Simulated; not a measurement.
# Zn2SnS4, from a guessed structure to a relaxed one, part 2 of 2

This structure for Zn2SnS4 is made up. Its elements were placed in a known structure type with a cell scaled to their sizes. What cell does the guess relax to, and how far off was it?

DFT, PBE, plane-wave PAW, files of the set soft_1, scalar-relativistic, no spin, cell and ions relaxed at zero pressure; PAW set soft_1 (the session's first sound run).

So far: The structure; Relaxation of the guess.

## Step 3: Bands of the relaxed cell

A second self-consistent run takes a narrower smearing and the mesh shown in its input; the bands follow along the standard path of the relaxed lattice.

This step: DFT, PBE, plane-wave PAW, files of the set soft_1, scalar-relativistic, no spin, bands and density of states at the relaxed cell; PAW set soft_1.

Contents of input.yaml:

```yaml
crystal:
  lattice:
    - [6.146188627, -1.9297385704, 0.8156333981]
    - [6.146188627, 1.9297385704, 0.8156333981]
    - [-2.3671871514, 0.0, 6.041724372]
  atoms:
    - { symbol: Sn, position: [0.0, 0.0, 0.0] }
    - { symbol: Zn, position: [0.6648546251, 0.6648546251, 0.5945007103] }
    - { symbol: Zn, position: [0.3351453749, 0.3351453749, 0.4054992897] }
    - { symbol: S, position: [0.8666408303, 0.8666408303, 0.6154447069] }
    - { symbol: S, position: [0.1333591697, 0.1333591697, 0.3845552931] }
    - { symbol: S, position: [0.6245688008, 0.6245688008, 0.9226120673] }
    - { symbol: S, position: [0.3754311992, 0.3754311992, 0.0773879327] }
kpoints:
  mp_grid: { grid: [8, 8, 6] }
  band_path:
    path:
      - [[0.0, 0.0, 0.0], [-0.5, -0.5, 1.0], [0.13512027, 0.13512027, 1.21589147], [-0.5, -0.5, 0.5], [-0.26394811, -0.73605189, 0.5]]
      - [[0.26394811, -0.26394811, -0.5], [0.0, 0.0, -0.5], [-1.13512027, -1.13512027, -0.21589147]]
      - [[-0.5, -0.5, 1.0], [-0.34601459, -0.65398541, 1.0]]
      - [[0.34601459, -0.34601459, 0.0], [0.0, 0.0, 0.0], [0.0, -0.5, 0.5]]
      - [[0.0, -0.5, 0.0], [0.0, 0.0, 0.0]]
    npoints: 8
scf:
  occupations: { method: fermi_dirac, width: 0.03 }
  n_extra_bands: 11
hamiltonian:
  xc: pbe
  pseudopotentials: { kind: paw, paw: { folder: soft_1 } }
output:
  forces: true
  stress: true
  write_bands: true
  dos: { projected: true }
  write_density: true
  write_potential: true
  elf: true
  volumetric_format: npy
```

Run with:

```sh
dft run input.yaml --threads 4 --pin off --max-ram 10240MiB --backend cpu --events-out ev --progress --plain --runs-dir out
```

Numbers of over 12 decimals in the logs are rounded to 6 here.

The log of the run:

```text
[...]
Crystal: 7 atoms, lattice volume = 150.768 Å³
Basis set: ecut = 420 eV, 2941 PW (Γ), exchange–correlation on 90×90×90 points (8 copies of the dense FFT grid, shifted against one another)
Bands: 42, of which v1, the nominal top of the filled ones, is band 31 counted from 1 (30 counted from 0)
Symmetry: 4 space group operations
[...]
k-points: 114 of 384
[...]
SCF iter   1: F=—  HF=-16275.038515 eV  |F-HF|=—  |Δ(HF+E_count)|=         —  Δρ=4.33e-2  dr2=2.72e0  ethr=3.10e-3  ⟨swp⟩=8.1  Hψ=25260  notcnv=0  defer=45
[...]
SCF iter  10: F=-16274.360142 eV  HF=-16274.360142 eV  |F-HF|=3.17e-9  |Δ(HF+E_count)|=   1.78e-7  Δρ=2.51e-6  dr2=1.28e-8  ethr=1.61e-10  ⟨swp⟩=19.2  Hψ=43537  notcnv=0
SCF 1 converged in 10 iterations: F = -16274.360142 eV  dr2 = 1.28e-8
[...]
NSCF: frozen V_eff on 85 k-points
SCF converged after 10 iterations
Free energy (F): -16274.360142 eV
[...]
Internal energy: -16274.360142 eV  (E = F + TS)
E sigma→0 (E₀):  -16274.360142 eV
Entropy (-TS):   -0.000000 eV (-0.000 meV/atom)
Fermi energy:    6.259488 eV
[...]
--- Forces (eV/Å), atoms counted from 1 ---
  atom   1  Sn     0.00000000     0.00000000     0.00000000
  atom   2  Zn     0.00292938     0.00000000    -0.00736432
  atom   3  Zn    -0.00292938     0.00000000     0.00736432
  atom   4  S     -0.00679532     0.00000000    -0.00832926
  atom   5  S      0.00679532     0.00000000     0.00832926
  atom   6  S     -0.00318793     0.00000000     0.00455290
  atom   7  S      0.00318793     0.00000000    -0.00455290
  max |Σ_I F_I| component: 2.60e-18 eV/Å
--- Stress (GPa, compression-positive) ---
       -0.011666       0.000000      -0.020796
        0.000000      -0.032269       0.000000
       -0.020795       0.000000       0.005781
  P = ⅓ Tr σ = -0.0127 GPa (-0.127 kbar)
--- Band table (eV; the first three rows and the last of 114) ---
  k-point 0: bands = [... 27 lower, 5.2201, 5.4753, 5.5914, 5.7921, 6.5677, 8.8027, 9.4476, 9.9721, ... 7 higher]
  k-point 1: bands = [... 27 lower, 5.1199, 5.3224, 5.5353, 5.6818, 6.9003, 9.1297, 9.5129, 10.1320, ... 7 higher]
  k-point 2: bands = [... 27 lower, 4.9055, 4.9395, 5.4024, 5.5617, 7.3659, 9.6829, 9.8772, 10.1679, ... 7 higher]
  k-point 113: bands = [... 27 lower, 4.7525, 5.0969, 5.2808, 5.3406, 7.6568, 9.4207, 10.2028, 10.4391, ... 7 higher]
```

It took 15 s on 4 threads of Arm Neoverse V2, shared host; peak memory 0.83 GiB.

Numbers from this step:

```yaml
free_energy: -16274.3601 eV
fermi_energy: 6.259 eV
gap_by_band_count: 0.6772 eV
pressure: -0.01272 GPa
```

From bands.tsv. The electronic bands at the labelled points (eV, zero at the valence top; v1 is the highest filled band, c1 the lowest empty one):

| point | v4 | v3 | v2 | v1 | c1 | c2 | c3 | c4 |
| --- | --- | --- | --- | --- | --- | --- | --- | --- |
| Γ | -0.67 | -0.42 | -0.30 | -0.10 | 0.68 | 2.91 | 3.56 | 4.08 |
| halfway | -1.11 | -0.89 | -0.51 | -0.24 | 1.59 | 3.61 | 4.36 | 4.59 |
| Y | -0.70 | -0.39 | -0.24 | -0.14 | 1.34 | 3.17 | 3.28 | 3.46 |
| halfway | -0.81 | -0.42 | -0.29 | -0.24 | 1.12 | 2.97 | 3.54 | 4.20 |
| F | -0.77 | -0.72 | -0.52 | -0.49 | 1.43 | 3.47 | 3.59 | 4.02 |
| halfway | -0.67 | -0.66 | -0.45 | -0.42 | 1.37 | 3.20 | 3.42 | 3.96 |
| L | -1.14 | -0.79 | -0.61 | -0.55 | 1.77 | 3.53 | 4.31 | 4.55 |
| halfway | -1.24 | -1.09 | -0.99 | -0.82 | 1.44 | 4.51 | 4.55 | 4.83 |
| I | -1.21 | -1.20 | -0.94 | -0.62 | 1.17 | 3.53 | 3.81 | 3.96 |
| jump to I1 | -1.21 | -1.20 | -0.94 | -0.62 | 1.17 | 3.53 | 3.81 | 3.96 |
| halfway | -1.45 | -1.38 | -0.27 | -0.01 | 2.15 | 4.09 | 4.11 | 4.35 |
| Z | -1.12 | -0.64 | -0.57 | -0.51 | 1.66 | 3.90 | 4.31 | 4.42 |
| halfway | -1.01 | -0.80 | -0.69 | -0.38 | 1.67 | 3.50 | 4.06 | 4.23 |
| F1 | -0.77 | -0.72 | -0.52 | -0.49 | 1.43 | 3.47 | 3.59 | 4.02 |
| jump to Y | -0.70 | -0.39 | -0.24 | -0.14 | 1.34 | 3.17 | 3.28 | 3.46 |
| halfway | -0.89 | -0.70 | -0.58 | -0.22 | 1.64 | 3.69 | 4.09 | 4.42 |
| X1 | -1.30 | -1.05 | -0.96 | -0.65 | 1.82 | 4.37 | 4.43 | 5.18 |
| jump to X | -1.30 | -1.05 | -0.96 | -0.65 | 1.82 | 4.37 | 4.43 | 5.18 |
| halfway | -1.72 | -1.04 | -0.66 | -0.24 | 2.15 | 4.30 | 4.72 | 5.24 |
| Γ | -0.67 | -0.42 | -0.30 | -0.10 | 0.68 | 2.91 | 3.56 | 4.08 |
| halfway | -1.16 | -0.88 | -0.72 | -0.26 | 1.98 | 3.75 | 4.60 | 5.01 |
| N | -1.32 | -1.08 | -0.94 | -0.26 | 1.17 | 3.47 | 3.71 | 3.83 |
| jump to M | -1.39 | -1.32 | -1.05 | -0.69 | 2.00 | 4.44 | 5.08 | 5.42 |
| halfway | -1.26 | -0.92 | -0.48 | -0.24 | 2.08 | 4.09 | 4.46 | 4.96 |
| Γ | -0.67 | -0.42 | -0.30 | -0.10 | 0.68 | 2.91 | 3.56 | 4.08 |

Counts of states for the cell as run, both spins, by energy window (eV from the valence-band top):

```
from  to  total
  -8  -7   0.97
  -7  -6   9.78
  -6  -5  11.25
  -5  -4   2.85
  -4  -3   3.63
  -3  -2   4.18
  -2  -1   6.00
  -1   0   5.34
   0   1   0.01
   1   2   1.84
   2   3   0.16
   3   4   1.87
   4   5   4.40
```

A further 18.0 states lie below the table's range.

Valence density in the ac plane of the cell as run, not the conventional one, at fractional y = 0.335, with atoms of Zn and S within 0.2 Å of it. It is the smooth field of the valence electrons, not physical close to the nuclei.

Values in e/Å³, 9 rows by 16 columns, each cell a mean:
```
 0  0  0  0  0  1  1  0  0  0  0  0  0  0  0  0
 0  0  0  0  0  0  0  0  0  0  0  0  0  0  0  0
 0  0  0  0  0  0  0  0  0  0  0  0  0  0  0  0
 0  0  0  0  0  0  0  0  0  0  0  0  0  0  0  0
 1  0  0  0  2  7  5  1  0  0  0  0  0  0  0  1
 1  0  0  1  6 22  8  1  0  0  0  0  0  0  1  1
 0  0  0  0  1  1  1  0  0  0  0  0  0  0  0  0
 0  0  0  0  0  1  1  1  1  0  0  0  0  0  0  0
 0  0  0  0  1  1  1  1  1  0  0  0  0  0  0  0
```
Columns run along a (6.5 Å), rows up along c (6.5 Å). Atoms in or near the plane, at fractional coordinates: Zn at (0.34, 0.41), S at (0.38, 0.08).

Electrostatic potential energy in the ac plane of the cell as run, not the conventional one, at fractional y = 0.335, with atoms of Zn and S within 0.2 Å of it. With pseudopotentials it is smooth inside the atoms' cores, unlike the true potential.

Values in eV, 9 rows by 16 columns, each cell a mean:
```
 10  11  11  11   8   0  -4   2   7   7   6   5   4   4   5   8
 10  11  11  11  11  11  11  10  10  10   9   9   8   7   8   9
  9  10  10  11  11  11  11  10  11  11  11  11  10  10   9   9
  7   8  10   9   8   5   5   7   9  10  11  11  10   9   7   7
 -1   5   7   2 -19 -30 -30 -13   6   9  11  11  10   8   4  -1
 -7   4   6 -12 -36 -37 -34 -12   6  10  11  11  10   7  -2 -13
  7   9   8   3  -7 -10  -3   3   7  10  11  10  10   8   6   5
 11  11  11   9   4 -13 -26 -28 -13   5   8   8   7   8   9  10
 10  11  11   9  -2 -29 -31 -31 -13   4   5   3   3   5   7   9
```
Columns run along a (6.5 Å; values clipped at the 3rd and 97th percentile), rows up along c (6.5 Å). Atoms in or near the plane, at fractional coordinates: Zn at (0.34, 0.41), S at (0.38, 0.08).

ELF in the ac plane of the cell as run, not the conventional one, at fractional y = 0.335, with atoms of Zn and S within 0.2 Å of it. It is the smooth field of the valence electrons, not physical close to the nuclei.

Values, 9 rows by 16 columns, each cell a mean:
```
0.31 0.06 0.10 0.58 0.86 0.89 0.82 0.68 0.44 0.21 0.20 0.38 0.63 0.77 0.75 0.60
0.16 0.04 0.03 0.12 0.26 0.29 0.21 0.10 0.05 0.05 0.15 0.38 0.60 0.65 0.56 0.38
0.11 0.07 0.03 0.02 0.02 0.03 0.05 0.06 0.07 0.05 0.04 0.10 0.21 0.25 0.20 0.15
0.33 0.26 0.12 0.07 0.10 0.13 0.15 0.16 0.16 0.10 0.03 0.03 0.08 0.16 0.22 0.29
0.78 0.65 0.36 0.15 0.11 0.06 0.07 0.14 0.15 0.09 0.03 0.05 0.23 0.51 0.70 0.79
0.84 0.78 0.38 0.14 0.03 0.01 0.04 0.14 0.18 0.12 0.03 0.07 0.39 0.73 0.84 0.84
0.63 0.47 0.20 0.15 0.18 0.27 0.45 0.60 0.64 0.47 0.17 0.07 0.21 0.48 0.62 0.66
0.09 0.05 0.07 0.32 0.67 0.79 0.59 0.58 0.80 0.74 0.40 0.16 0.14 0.16 0.16 0.13
0.20 0.04 0.12 0.64 0.89 0.74 0.30 0.44 0.78 0.63 0.31 0.22 0.30 0.43 0.49 0.40
```
Columns run along a (6.5 Å), rows up along c (6.5 Å). Atoms in or near the plane, at fractional coordinates: Zn at (0.34, 0.41), S at (0.38, 0.08).

## Step 4: Results

```
space group, relaxed : C2/m
conventional cell    : a = 12.400, b = 3.859, c = 6.489 Å; α = 90.0°, β = 103.8°, γ = 90.0°
volume per atom      : 21.54 Å³ (guess 22.28)
```

In words: Zn2SnS4 relaxes to C2/m with a = 12.400, b = 3.859 and c = 6.489 Å. The guessed volume was 3 % too large. The space group C2/m was held in the relaxation, so the end point is a stationary structure within it and may be a saddle against distortions or other arrangements. It has an indirect Kohn–Sham gap of 0.68 eV, which semilocal functionals understate. On the 8×8×6 mesh with the narrower smearing (relaxed on 7×7×5) the largest force component is 0.008 eV/Å and the largest stress component is 0.032 GPa, within the relaxation's thresholds of 0.015 eV/Å and 0.05 GPa. The cutoff wasn't tested. No dispersion term is used, so weakly bound directions may come out too long. Nothing here tests whether the compound is stable against decomposition.

[Logs are printed without paths, hosts, clocks, repeated set-up lines and the standing remarks that a program may print on its own settings, such as how far it seeks lower states.]

[Hosts, paths, dates, database ids (printed as entryN), source tags and the programs' standing remarks are cut or masked in the printed files.]
